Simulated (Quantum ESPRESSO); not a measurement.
pw.x input (Quantum ESPRESSO 7.5; LDA, PseudoDojo standard norm-conserving files, scalar-relativistic):

```
&CONTROL
  calculation = 'scf'
  pseudo_dir = './pseudo'
  outdir = './out'
  tprnfor = .true.
  tstress = .true.
/
&SYSTEM
  ibrav = 0
  nat = 10
  ntyp = 4
  ecutwfc = 84.0
  ecutrho = 336.0
  occupations = 'smearing'
  smearing = 'fd'
  degauss = 0.002
  nbnd = 50
/
&ELECTRONS
  conv_thr = 1e-09
/
ATOMIC_SPECIES
Li 6.9400 Li.upf
F 18.9984 F.upf
Ga 69.7230 Ga.upf
Tl 204.3800 Tl.upf
CELL_PARAMETERS angstrom
  0.000000000000   4.185250000000   4.185250000000
  4.185250000000   0.000000000000   4.185250000000
  4.185250000000   4.185250000000   0.000000000000
ATOMIC_POSITIONS crystal
Li   0.000000000000   0.000000000000   0.000000000000
F   0.267140000000   0.732860000000   0.732860000000
F   0.732860000000   0.267140000000   0.267140000000
F   0.732860000000   0.267140000000   0.732860000000
F   0.267140000000   0.732860000000   0.267140000000
F   0.732860000000   0.732860000000   0.267140000000
F   0.267140000000   0.267140000000   0.732860000000
Ga   0.500000000000   0.500000000000   0.500000000000
Tl   0.250000000000   0.250000000000   0.250000000000
Tl   0.750000000000   0.750000000000   0.750000000000
K_POINTS automatic
6 6 6 0 0 0
```

End of the output:

```
     total energy              =    -705.28198088 Ry
     estimated scf accuracy    <       0.00000257 Ry
     total energy              =    -705.28198137 Ry
     estimated scf accuracy    <       0.00000001 Ry
     total energy              =    -705.28198137 Ry
     estimated scf accuracy    <          3.0E-09 Ry
[...]
     the Fermi energy is     5.3724 ev
!    total energy              =    -705.28198137 Ry
     estimated scf accuracy    <          2.2E-10 Ry
     smearing contrib. (-TS)   =       0.00000000 Ry
     internal energy E=F+TS    =    -705.28198137 Ry
     The total energy is F=E-TS. E is the sum of the following terms:
     one-electron contribution =    -273.11526447 Ry
     hartree contribution      =     195.53347581 Ry
     xc contribution           =    -184.85455145 Ry
     ewald contribution        =    -442.84564126 Ry
     convergence has been achieved in  10 iterations
     Forces acting on atoms (cartesian axes, Ry/au):
     atom    1 type  1   force =     0.00000000    0.00000000   -0.00000000
     atom    2 type  2   force =    -0.01927941    0.00000000    0.00000000
     atom    3 type  2   force =     0.01927941    0.00000000   -0.00000000
     atom    4 type  2   force =    -0.00000000   -0.01927941    0.00000000
     atom    5 type  2   force =     0.00000000    0.01927941    0.00000000
     atom    6 type  2   force =     0.00000000    0.00000000   -0.01927941
     atom    7 type  2   force =     0.00000000    0.00000000    0.01927941
     atom    8 type  3   force =    -0.00000000   -0.00000000   -0.00000000
     atom    9 type  4   force =     0.00000000    0.00000000    0.00000000
     atom   10 type  4   force =     0.00000000    0.00000000    0.00000000
     Total force =     0.047225     Total SCF correction =     0.000010
     Computing stress (Cartesian axis) and pressure
          total   stress  (Ry/bohr**3)                   (kbar)     P=      -77.14
  -0.00052437   0.00000000   0.00000000          -77.14        0.00        0.00
   0.00000000  -0.00052437  -0.00000000            0.00      -77.14       -0.00
  -0.00000000  -0.00000000  -0.00052437           -0.00       -0.00      -77.14
```
In a gapped system the printed Fermi energy is only some level inside the gap.

Spin-orbit coupling is not included.

Geometry of the Materials Project entry, not relaxed at this level.
